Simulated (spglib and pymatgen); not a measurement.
Film: BaIrF6, R-3, hexagonal axes (No. 148), a = b = 7.4763 Å, c = 7.2706 Å, α = β = 90.00°, γ = 120.00°.

Substrate: InP, F-43m (No. 216), a = b = c = 5.9039 Å, α = β = γ = 90.00°; face (111).

Q: Find a small coincidence cell for low-index faces of BaIrF6 on InP (111), and its misfit.

A: This is not unique; one that fits is lattice matching after Zur and McGill, cells up to 250 Å², about 3 % in length and 1 % in angle, strain as put on the film; geometry alone, chemistry at the interface ignored.

```tsv
film face	film meshes	substrate meshes	area (Å²)	side 1 (Å)	side 2 (Å)	angle (°)	strain 1 (%)	strain 2 (%)
(001)	4	13	196.2	15.05	15.05	60.0	+0.7	+0.7
(100)	4	14	211.3	7.23	29.22	90.0	-0.5	-2.3
(110)	none	–	–	–	–	–	–	–
(012)	none	–	–	–	–	–	–	–
```

InP: The structure is the DFT-relaxed one (GGA, GGA+U or r2SCAN) of Materials Project entry mp-20351.

Structure: Materials Project mp-13545, relaxed with DFT. (spglib and pymatgen; tolerance 0.01 Å.)
